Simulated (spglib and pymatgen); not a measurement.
Space group P-42₁m (No. 113); a = b = 8.2065 Å, c = 5.1114 Å, α = β = γ = 90.00°

```tsv
atom	site	symmetry	x	y	z
Sr	4e	..m	0.1665	0.3335	0.0089
Si	4e	..m	0.3638	0.1362	0.4635
Cu	2b	-4..	0.5000	0.5000	0.5000
O	8f	1	0.1933	0.0815	0.3204
O	4e	..m	0.1350	0.6350	0.2205
O	2c	2.mm	0.5000	0.0000	0.3475
```

### Question
List all atoms of the conventional cell.

### Answer
24 atoms, in fractional coordinates:

```json
[
 {"atom": "Sr", "x": "0.1665", "y": "0.3335", "z": "0.0089"},
 {"atom": "Sr", "x": "0.3335", "y": "0.8335", "z": "0.9911"},
 {"atom": "Sr", "x": "0.6665", "y": "0.1665", "z": "0.9911"},
 {"atom": "Sr", "x": "0.8335", "y": "0.6665", "z": "0.0089"},
 {"atom": "Si", "x": "0.1362", "y": "0.6362", "z": "0.5365"},
 {"atom": "Si", "x": "0.3638", "y": "0.1362", "z": "0.4635"},
 {"atom": "Si", "x": "0.6362", "y": "0.8638", "z": "0.4635"},
 {"atom": "Si", "x": "0.8638", "y": "0.3638", "z": "0.5365"},
 {"atom": "Cu", "x": "0.0000", "y": "0.0000", "z": "0.5000"},
 {"atom": "Cu", "x": "0.5000", "y": "0.5000", "z": "0.5000"},
 {"atom": "O", "x": "0.0815", "y": "0.8067", "z": "0.6796"},
 {"atom": "O", "x": "0.1933", "y": "0.0815", "z": "0.3204"},
 {"atom": "O", "x": "0.3067", "y": "0.5815", "z": "0.6796"},
 {"atom": "O", "x": "0.4185", "y": "0.3067", "z": "0.3204"},
 {"atom": "O", "x": "0.5815", "y": "0.6933", "z": "0.3204"},
 {"atom": "O", "x": "0.6933", "y": "0.4185", "z": "0.6796"},
 {"atom": "O", "x": "0.8067", "y": "0.9185", "z": "0.3204"},
 {"atom": "O", "x": "0.9185", "y": "0.1933", "z": "0.6796"},
 {"atom": "O", "x": "0.1350", "y": "0.6350", "z": "0.2205"},
 {"atom": "O", "x": "0.3650", "y": "0.1350", "z": "0.7795"},
 {"atom": "O", "x": "0.6350", "y": "0.8650", "z": "0.7795"},
 {"atom": "O", "x": "0.8650", "y": "0.3650", "z": "0.2205"},
 {"atom": "O", "x": "0.0000", "y": "0.5000", "z": "0.6525"},
 {"atom": "O", "x": "0.5000", "y": "0.0000", "z": "0.3475"}
]
```

Structure: Materials Project mp-15748, relaxed with DFT. (spglib and pymatgen; tolerance 0.01 Å.)
